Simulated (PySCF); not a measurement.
Gas-phase reaction: 6 HCHO (formaldehyde) = 3 HCOOH + C3H6 (propylene)

Computed with PySCF (xtb for GFN2) and rigid-rotor harmonic-oscillator thermochemistry at 1 bar. 'Table' is the NASA 1993 thermochemical table (part measured, part estimated). † marks an energy on the PBE0/def2-TZVP geometry and frequencies; other levels use their own. All species are closed-shell singlets.

Levels: a) PBE0/def2-SVP†; b) ωB97X-V/def2-TZVP†; c) GFN2-xTB; d) HF/def2-TZVP†; e) PBE/def2-SVP.

Q: Order the levels by the distance of their ΔH°(298 K) from the table for this reaction, closest first.

A: b (+0 kJ), e (-31 kJ), a (-54 kJ), d (+77 kJ), c (-118 kJ)

The table gives -465 kJ. The order holds for this reaction alone, and for the 1993 entries, some of which have been revised since.
